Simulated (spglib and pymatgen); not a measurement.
**Cs(MoS)₃: one structure**

```
Cs(MoS)3
1.0
    9.42293     0.00000     0.00000
   -4.71147     8.16050     0.00000
    0.00000     0.00000     4.43097
Cs Mo S
2 6 6
Direct
  0.33333   0.66667   0.75000
  0.66667   0.33333   0.25000
  0.14922   0.97718   0.75000
  0.85078   0.02282   0.25000
  0.17204   0.14922   0.25000
  0.82796   0.85078   0.75000
  0.02282   0.17204   0.75000
  0.97718   0.82796   0.25000
  0.32580   0.28061   0.75000
  0.67420   0.71939   0.25000
  0.04519   0.32580   0.25000
  0.95481   0.67420   0.75000
  0.71939   0.04519   0.75000
  0.28061   0.95481   0.25000
```

Question: Compute the reciprocal basis b1, b2, b3 (a_i·b_j = 2π δ_ij).

Answer: rows in 1/Å:
```
0.6668  0.3850  0.0000
0.0000  0.7700  0.0000
0.0000  0.0000  1.4180
```

Zone volume 0.7280 Å⁻³.

Question: Reduce the Γ-centred 4×4×6 Monkhorst–Pack mesh by symmetry and time reversal: how many points are left?

Answer: 16 of 96.

The structure is the DFT-relaxed one (GGA, GGA+U or r2SCAN) of Materials Project entry mp-561682. Worked out with spglib and pymatgen to 0.01 Å.
